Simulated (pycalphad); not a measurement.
## Effect of Cu content in Al-Li-Cu

Computed with pycalphad from the COST 507 light-alloy database (1999), at 1 atm. These are 1990s assessments: newer ones move some temperatures and phases. Phase fractions are per mole of atoms.

```tsv
alloy	liquidus (°C)	first solid	solidus (°C)	phases at 352 °C
Al-0.06679Li-0.5645Cu (wt.%)	659	fcc	645	fcc 1.00
Al-0.06656Li-1.149Cu (wt.%)	657	fcc	630	fcc 1.00, ALCU_THETA under 0.01
Al-0.06635Li-1.706Cu (wt.%)	(withheld)	fcc	(withheld)	(withheld)
Al-0.06613Li-2.259Cu (wt.%)	655	fcc	604	fcc 0.98, ALCU_THETA 0.02
Al-0.06529Li-4.46Cu (wt.%)	649	fcc	563	fcc 0.95, ALCU_THETA 0.05
```

Complete the blanks.


- Al-0.06635Li-1.706Cu (wt.%), liquidus (°C): 656
- Al-0.06635Li-1.706Cu (wt.%), solidus (°C): 616
- Al-0.06635Li-1.706Cu (wt.%), phases at 352 °C: fcc 0.99, ALCU_THETA 0.01

Database names, with the compositions (at.%) that they take in these runs: ALCU_THETA: Al 67 Cu 32.
